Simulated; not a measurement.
A run for the program: R-SVWN5/def2-TZVPP on C3H6O (SMILES CCC=O), a point of a torsion scan.

Input for the program:
```yaml
crystal:
  periodic: [false, false, false]
  atoms:
    - {symbol: C, position_ang: [-1.15305939, -0.25717426, 0.06962378]}
    - {symbol: C, position_ang: [0.12162098, 0.57081682, -0.07307899]}
    - {symbol: C, position_ang: [1.35663440, -0.28627123, 0.00145424]}
    - {symbol: O, position_ang: [1.47484591, -1.36968503, -0.49551216]}
    - {symbol: H, position_ang: [-1.21808054, -0.67870264, 1.06985758]}
    - {symbol: H, position_ang: [-2.03081399, 0.35889942, -0.10667932]}
    - {symbol: H, position_ang: [-1.14497280, -1.07407791, -0.64734522]}
    - {symbol: H, position_ang: [0.13787039, 1.05260188, -1.05551220]}
    - {symbol: H, position_ang: [0.16513963, 1.35358629, 0.68517535]}
    - {symbol: H, position_ang: [2.20544743, 0.18609427, 0.53698724]}
basis:
  gaussian:
    orbitals: def2-TZVPP
hamiltonian:
  xc: {name: SVWN5}
scf: {lower_state_search: off}
```

Give the final energy of this run.

-191.5688 hartree.
